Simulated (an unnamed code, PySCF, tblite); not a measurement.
Energy landscape of Be3 (cation, charge +1), lowest doublet found (which spin is the ground state isn't settled by this scan): linear chain of 3 equally spaced Be atoms, symmetric stretch. Scanned: Be-Be spacing.

- UKS-B3LYP/LANL2DZ = unrestricted B3LYP/LANL2DZ in PySCF
- GFN2-xTB, 300 K electronic temperature (tblite)
- UHF/LANL2DZ = unrestricted Hartree-Fock/LANL2DZ run with PySCF
- FCI/cc-pVTZ = full CI/cc-pVTZ, frozen core run with the unnamed code

Energies relative to the lowest point of each profile, in eV; the last columns give the difference from FCI:

```json
[
 {"r / Å": "2.05", "UKS-B3LYP/LANL2DZ": "0.112", "GFN2-xTB": "0.000", "UHF/LANL2DZ": "0.270", "FCI/cc-pVTZ": "0.162", "UKS-B3LYP/LANL2DZ − FCI/cc-pVTZ": "-0.050", "GFN2-xTB − FCI/cc-pVTZ": "-0.162", "UHF/LANL2DZ − FCI/cc-pVTZ": "0.108"},
 {"r / Å": "2.20", "UKS-B3LYP/LANL2DZ": "0.000", "GFN2-xTB": "0.196", "UHF/LANL2DZ": "0.008", "FCI/cc-pVTZ": "0.000", "UKS-B3LYP/LANL2DZ − FCI/cc-pVTZ": "0.000", "GFN2-xTB − FCI/cc-pVTZ": "0.196", "UHF/LANL2DZ − FCI/cc-pVTZ": "0.008"},
 {"r / Å": "2.35", "UKS-B3LYP/LANL2DZ": "0.117", "GFN2-xTB": "0.417", "UHF/LANL2DZ": "0.000", "FCI/cc-pVTZ": "0.064", "UKS-B3LYP/LANL2DZ − FCI/cc-pVTZ": "0.053", "GFN2-xTB − FCI/cc-pVTZ": "0.354", "UHF/LANL2DZ − FCI/cc-pVTZ": "-0.064"},
 {"r / Å": "2.53", "UKS-B3LYP/LANL2DZ": "0.411", "GFN2-xTB": "0.676", "UHF/LANL2DZ": "0.178", "FCI/cc-pVTZ": "0.304", "UKS-B3LYP/LANL2DZ − FCI/cc-pVTZ": "0.107", "GFN2-xTB − FCI/cc-pVTZ": "0.372", "UHF/LANL2DZ − FCI/cc-pVTZ": "-0.126"},
 {"r / Å": "2.75", "UKS-B3LYP/LANL2DZ": "0.846", "GFN2-xTB": "1.010", "UHF/LANL2DZ": "0.520", "FCI/cc-pVTZ": "0.703", "UKS-B3LYP/LANL2DZ − FCI/cc-pVTZ": "0.143", "GFN2-xTB − FCI/cc-pVTZ": "0.307", "UHF/LANL2DZ − FCI/cc-pVTZ": "-0.183"},
 {"r / Å": "3.01", "UKS-B3LYP/LANL2DZ": "1.331", "GFN2-xTB": "1.457", "UHF/LANL2DZ": "0.959", "FCI/cc-pVTZ": "1.195", "UKS-B3LYP/LANL2DZ − FCI/cc-pVTZ": "0.137", "GFN2-xTB − FCI/cc-pVTZ": "0.263", "UHF/LANL2DZ − FCI/cc-pVTZ": "-0.235"},
 {"r / Å": "3.30", "UKS-B3LYP/LANL2DZ": "1.763", "GFN2-xTB": "1.992", "UHF/LANL2DZ": "1.405", "FCI/cc-pVTZ": "1.686", "UKS-B3LYP/LANL2DZ − FCI/cc-pVTZ": "0.077", "GFN2-xTB − FCI/cc-pVTZ": "0.307", "UHF/LANL2DZ − FCI/cc-pVTZ": "-0.280"},
 {"r / Å": "3.74", "UKS-B3LYP/LANL2DZ": "2.189", "GFN2-xTB": "2.863", "UHF/LANL2DZ": "1.946", "FCI/cc-pVTZ": "2.266", "UKS-B3LYP/LANL2DZ − FCI/cc-pVTZ": "-0.077", "GFN2-xTB − FCI/cc-pVTZ": "0.597", "UHF/LANL2DZ − FCI/cc-pVTZ": "-0.320"},
 {"r / Å": "4.18", "UKS-B3LYP/LANL2DZ": "2.409", "GFN2-xTB": "3.653", "UHF/LANL2DZ": "2.336", "FCI/cc-pVTZ": "2.668", "UKS-B3LYP/LANL2DZ − FCI/cc-pVTZ": "-0.259", "GFN2-xTB − FCI/cc-pVTZ": "0.984", "UHF/LANL2DZ − FCI/cc-pVTZ": "-0.332"},
 {"r / Å": "4.84", "UKS-B3LYP/LANL2DZ": "2.534", "GFN2-xTB": "—", "UHF/LANL2DZ": "2.695", "FCI/cc-pVTZ": "3.027", "UKS-B3LYP/LANL2DZ − FCI/cc-pVTZ": "-0.493", "GFN2-xTB − FCI/cc-pVTZ": "—", "UHF/LANL2DZ − FCI/cc-pVTZ": "-0.332"},
 {"r / Å": "5.50", "UKS-B3LYP/LANL2DZ": "2.550", "GFN2-xTB": "—", "UHF/LANL2DZ": "2.862", "FCI/cc-pVTZ": "3.204", "UKS-B3LYP/LANL2DZ − FCI/cc-pVTZ": "-0.654", "GFN2-xTB − FCI/cc-pVTZ": "—", "UHF/LANL2DZ − FCI/cc-pVTZ": "-0.342"},
 {"r / Å": "6.38", "UKS-B3LYP/LANL2DZ": "2.519", "GFN2-xTB": "—", "UHF/LANL2DZ": "2.946", "FCI/cc-pVTZ": "3.306", "UKS-B3LYP/LANL2DZ − FCI/cc-pVTZ": "-0.787", "GFN2-xTB − FCI/cc-pVTZ": "—", "UHF/LANL2DZ − FCI/cc-pVTZ": "-0.360"},
 {"r / Å": "7.48", "UKS-B3LYP/LANL2DZ": "2.463", "GFN2-xTB": "—", "UHF/LANL2DZ": "2.981", "FCI/cc-pVTZ": "3.350", "UKS-B3LYP/LANL2DZ − FCI/cc-pVTZ": "-0.886", "GFN2-xTB − FCI/cc-pVTZ": "—", "UHF/LANL2DZ − FCI/cc-pVTZ": "-0.368"}
]
```

UKS-B3LYP/LANL2DZ is furthest from FCI/cc-pVTZ at 7.48 (-0.886 eV, below); its mean absolute difference over the points is 0.287 eV.

GFN2-xTB is furthest from FCI/cc-pVTZ at 4.18 (0.984 eV, above); its mean absolute difference over the points is 0.393 eV.

UHF/LANL2DZ is furthest from FCI/cc-pVTZ at 7.48 (-0.368 eV, below); its mean absolute difference over the points is 0.235 eV.

A dash means that the run gave no value there, or that the column was ended at a point which the program doubted or which failed a test of continuity chosen for this set; such a test can also cut sound points.

The scan ran from 1.54 to 7.48; beyond the range shown the relaxed coordinates jump or full CI changes its symmetry label.
